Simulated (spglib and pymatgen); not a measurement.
```cif
data_NaO8Rb3W2
_chemical_formula_sum 'Rb3 Na1 W2 O8'
_space_group_name_H-M_alt 'P-3m1'
_space_group_IT_number 164
_space_group_name_Hall '-P 3 2"'
_cell_length_a 6.35811
_cell_length_b 6.35811
_cell_length_c 8.02293
_cell_angle_alpha 90.000
_cell_angle_beta 90.000
_cell_angle_gamma 120.000
loop_
_atom_site_label
_atom_site_type_symbol
_atom_site_symmetry_multiplicity
_atom_site_Wyckoff_symbol
_atom_site_fract_x
_atom_site_fract_y
_atom_site_fract_z
_atom_site_occupancy
Rb1 Rb 1 b 0.00000 0.00000 0.50000 1
Rb2 Rb 2 d 0.66667 0.33333 0.16861 1
Na1 Na 1 a 0.00000 0.00000 0.00000 1
W1 W 2 d 0.33333 0.66667 0.27635 1
O1 O 6 i 0.17850 0.35699 0.19538 1
O2 O 2 d 0.66667 0.33333 0.49864 1
```

Task: Which lines does a powder of this crystal give with Cu Kα radiation (λ = 1.54184 Å)?

Result: Simulated powder pattern, Cu Kα, λ = 1.54184 Å (kinematic, ideal powder, no thermal factors, no anomalous dispersion; the 30 strongest lines at most, above 1 %, up to 2θ = 90°):

```tsv
2θ (°)	I/Imax (%)	hkl
16.10	24	(1 0 -1 0)
19.55	54	(1 0 -1 1)+(0 1 -1 1)
22.16	19	(0002)
27.51	67	(1 0 -1 2)+(0 1 -1 2)
28.07	100	(1 1 -2 0)
32.52	8.2	(2 0 -2 0)
36.05	18	(1 1 -2 2)
37.38	20	(0 1 -1 3)+(1 0 -1 3)
39.71	38	(0 2 -2 2)+(2 0 -2 2)
45.00	11	(2 1 -3 1)+(1 2 -3 1)
47.39	6.5	(2 0 -2 3)+(0 2 -2 3)
48.29	9.7	(1 0 -1 4)+(0 1 -1 4)
49.33	27	(2 1 -3 2)+(1 2 -3 2)
49.67	21	(3 0 -3 0)
54.06	9.2	(1 1 -2 4)
55.02	5.9	(0 3 -3 2)+(3 0 -3 2)
55.99	12	(1 2 -3 3)+(2 1 -3 3)
56.79	10	(0 2 -2 4)+(2 0 -2 4)
58.02	17	(2 2 -4 0)
60.06	6.4	(0 1 -1 5)+(1 0 -1 5)
61.84	5.0	(1 3 -4 1)+(3 1 -4 1)
62.89	6.5	(2 2 -4 2)
64.53	9.0	(2 1 -3 4)+(1 2 -3 4)
65.39	12	(1 3 -4 2)+(3 1 -4 2)
71.09	6.0	(3 1 -4 3)+(1 3 -4 3)
72.61	5.9	(4 0 -4 2)+(0 4 -4 2)
74.70	7.0	(1 2 -3 5)+(2 1 -3 5)
78.76	5.0	(1 3 -4 4)+(3 1 -4 4)
79.56	7.4	(3 2 -5 2)+(2 3 -5 2)
79.82	11	(4 1 -5 0)
```

The structure is the DFT-relaxed one (GGA, GGA+U or r2SCAN) of Materials Project entry mp-1104817. Analysis: spglib and pymatgen, 0.01 Å.
